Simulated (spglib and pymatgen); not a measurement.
# Ga3Ni5Sn2: a form to analyse

Here is the system:

```cif
data_Ga6Ni10Sn4
_chemical_formula_sum 'Ga6 Ni10 Sn4'
_space_group_name_H-M_alt 'P 1'
_space_group_IT_number 1
_cell_length_a 6.53036
_cell_length_b 6.53036
_cell_length_c 11.54636
_cell_angle_alpha 90.000
_cell_angle_beta 90.000
_cell_angle_gamma 143.358
loop_
_space_group_symop_operation_xyz
  'x, y, z'
loop_
_atom_site_label
_atom_site_type_symbol
_atom_site_fract_x
_atom_site_fract_y
_atom_site_fract_z
_atom_site_occupancy
Ga1 Ga 0.16846 0.83154 0.97363 1
Ga2 Ga 0.83154 0.16846 0.02637 1
Ga3 Ga 0.83154 0.16846 0.47363 1
Ga4 Ga 0.16846 0.83154 0.52637 1
Ga5 Ga 0.50000 0.50000 0.00000 1
Ga6 Ga 0.50000 0.50000 0.50000 1
Ni1 Ni 0.34084 0.65916 0.87745 1
Ni2 Ni 0.65916 0.34084 0.12255 1
Ni3 Ni 0.65916 0.34084 0.37745 1
Ni4 Ni 0.34084 0.65916 0.62255 1
Ni5 Ni 0.98009 0.01991 0.88045 1
Ni6 Ni 0.01991 0.98009 0.11955 1
Ni7 Ni 0.01991 0.98009 0.38045 1
Ni8 Ni 0.98009 0.01991 0.61955 1
Ni9 Ni 0.16111 0.83889 0.75000 1
Ni10 Ni 0.83889 0.16111 0.25000 1
Sn1 Sn 0.79232 0.20768 0.75000 1
Sn2 Sn 0.20768 0.79232 0.25000 1
Sn3 Sn 0.53215 0.46785 0.75000 1
Sn4 Sn 0.46785 0.53215 0.25000 1
```

### Question
Determine the space group and list the independent atoms.

### Answer
Orthorhombic, point group mmm, Pearson symbol oS40; the primitive cell holds 20 atoms. Sites, in one of the equivalent choices of origin:

Space group Cmcm (No. 63); a = 4.1055 Å, b = 12.3987 Å, c = 11.5464 Å, α = 90.00°, β = 90.00°, γ = 90.00°

| atom | site | symmetry | x | y | z |
|---|---|---|---|---|---|
| Ga | 8f | m.. | 0.0000 | 0.1685 | 0.5264 |
| Ga | 4b | 2/m.. | 0.0000 | 0.5000 | 0.0000 |
| Ni | 8f | m.. | 0.0000 | 0.6592 | 0.1225 |
| Ni | 8f | m.. | 0.0000 | 0.0199 | 0.1196 |
| Ni | 4c | m2m | 0.0000 | 0.1611 | 0.7500 |
| Sn | 4c | m2m | 0.0000 | 0.2077 | 0.2500 |
| Sn | 4c | m2m | 0.0000 | 0.4679 | 0.2500 |

The structure is the DFT-relaxed one (GGA, GGA+U or r2SCAN) of Materials Project entry mp-1106177. (spglib and pymatgen; tolerance 0.01 Å.)
